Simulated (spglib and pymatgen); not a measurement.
Simulated powder pattern, Co Kα, λ = 1.79026 Å (kinematic, ideal powder, no thermal factors, no anomalous dispersion; the 14 strongest lines at most, above 1 %, up to 2θ = 90°):

```csv
2θ (°),I/Imax (%)
14.00,28
24.79,34
29.23,100
34.87,18
36.17,20
40.71,33
41.38,16
41.59,52
45.44,17
59.10,14
60.12,13
60.61,35
61.11,17
67.12,13
```

**Question.** To which candidate does the pattern belong?
(A) In2Ni3S2, R-3m, hexagonal axes (No. 166), a = b = 5.3777 Å, c = 13.4821 Å, α = β = 90.00°, γ = 120.00°
(B) Ni3(PbS)2, R-3m, hexagonal axes (No. 166), a = b = 5.6321 Å, c = 13.5991 Å, α = β = 90.00°, γ = 120.00°
(C) CsIn5S8, C2/m (No. 12), a = 19.1970 Å, b = 3.8916 Å, c = 9.3713 Å, α = γ = 90.00°, β = 102.14°
(D) Cs2Ni3S4, Fmmm (No. 69), a = 5.9751 Å, b = 10.1338 Å, c = 14.6924 Å, α = β = γ = 90.00°

**Answer.** D, Cs2Ni3S4, Fmmm (No. 69), a = 5.9751 Å, b = 10.1338 Å, c = 14.6924 Å, α = β = γ = 90.00°

Other candidates: CsIn5S8, DFT-relaxed, Materials Project mp-22007; In2Ni3S2, DFT-relaxed, Materials Project mp-20708; Ni3(PbS)2, DFT-relaxed, Materials Project mp-22596.

The structure is the DFT-relaxed one (GGA, GGA+U or r2SCAN) of Materials Project entry mp-1080141. By spglib and pymatgen, symprec 0.01 Å.
